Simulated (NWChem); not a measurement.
|  | SMILES | formula | geometry optimised at |
|---|---|---|---|
| A | [CH3][Sb]([CH3])[OH] | C2H7OSb | PBE0/def2-SVP |
| B | CB(C)O | C2H7BO | PBE0/def2-SVP |
| C | [SeH]Br | HSeBr | PBE0/def2-SVP |
| D | [InH]([Cl])[CH3] | CH4ClIn | PBE0/def2-SVP |

**Question.** Rank by vertical ionisation energy (ΔSCF), lowest first, as NWChem gives it at PBE/def2-SVP; def2 core potentials past Kr. Flexible species stand in one conformer each, which need not be the lowest.

**Answer.** A (8.49 eV), C (9.06 eV), D (9.49 eV), B (10.18 eV)
